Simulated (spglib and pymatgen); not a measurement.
## ErMgAu: one structure

```yaml
crystal:
  lattice:
    - [7.51765, 0.00000, 0.00000]
    - [-3.75883, 6.51048, 0.00000]
    - [0.00000, 0.00000, 4.03885]
  atoms:
    - { symbol: Er, position: [0.58876, 0.00000, 0.00000] }
    - { symbol: Er, position: [0.41124, 0.41124, 0.00000] }
    - { symbol: Er, position: [0.00000, 0.58876, 0.00000] }
    - { symbol: Mg, position: [0.24726, 0.00000, 0.50000] }
    - { symbol: Mg, position: [0.75274, 0.75274, 0.50000] }
    - { symbol: Mg, position: [0.00000, 0.24726, 0.50000] }
    - { symbol: Au, position: [0.33333, 0.66667, 0.50000] }
    - { symbol: Au, position: [0.66667, 0.33333, 0.50000] }
    - { symbol: Au, position: [0.00000, 0.00000, 0.00000] }
```

Write the same structure as an XYZ file.


```xyz
9
Lattice="7.5177 0.0000 0.0000 -3.7588 6.5105 0.0000 0.0000 0.0000 4.0389" Properties=species:S:1:pos:R:3 pbc="T T T"
Er     4.4261     0.0000     0.0000
Er     1.5458     2.6774     0.0000
Er    -2.2130     3.8331     0.0000
Mg     1.8588     0.0000     2.0194
Mg     2.8294     4.9007     2.0194
Mg    -0.9294     1.6098     2.0194
Au     0.0000     4.3403     2.0194
Au     3.7588     2.1702     2.0194
Au     0.0000     0.0000     0.0000
```

Coordinates from mp-1205975 of the Materials Project (computed, not measured). Worked out with spglib and pymatgen to 0.01 Å.
